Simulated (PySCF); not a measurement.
Gas-phase reaction: ZnCl2 + 4 H → ZnH2 + 2 HCl

Energies from PySCF, thermal terms from the rigid-rotor harmonic-oscillator model, ideal gas at 1 bar. † marks an energy on the PBE0/def2-TZVP geometry and frequencies; other levels use their own. MP2 freezes the core. 6-31G* has spherical d functions here. Open shells (unrestricted): H (multiplicity 2); the rest are closed-shell singlets. B3LYP is the form with VWN-RPA correlation. Zn: all electrons, no relativistic terms. ZnH2: computed as isolated molecules; such fragments, hydroxides, amides, oligomers or adducts are transient or little studied in the gas. MP2 isn't extrapolated to the basis-set limit; its ΔH°(298 K) is -549.6 kJ in def2-SVP and -592.8 kJ in def2-TZVPP. The harmonic model lacks anharmonicity and excited electronic states, which grow with temperature; levels with a mode under 35 cm⁻¹ are left out. Soft modes under 120 cm⁻¹ make the harmonic entropy rough for ZnCl2.

```
level               ΔE electronic, kJ  ΔH°(298 K), kJ  ΔS°(298 K), J/K  ΔG°(1800 K), kJ
------------------  -----------------  --------------  ---------------  ---------------
B3LYP/6-31G*                     -645            -600             -163             -244
BLYP/def2-TZVP†                  -702            -654             -161             -299
HF/6-31G*                        -403            -354             -163                3
M06-2X/def2-TZVP†                -641            -593             -161             -238
MP2/def2-TZVPP†                  -641            -593             -161             -238
PBE/def2-TZVP†                   -662            -614             -161             -259
PBE0/def2-QZVP†                  -652            -604             -161             -249
PBE0/def2-TZVP                   -650            -603             -161             -248
ωB97M-V/def2-TZVP†               -682            -634             -161             -279
ωB97X-V/def2-TZVP†               -671            -624             -161             -269
```
ΔH° is lowest at BLYP/def2-TZVP† and highest at HF/6-31G*. No reference value is set beside these.
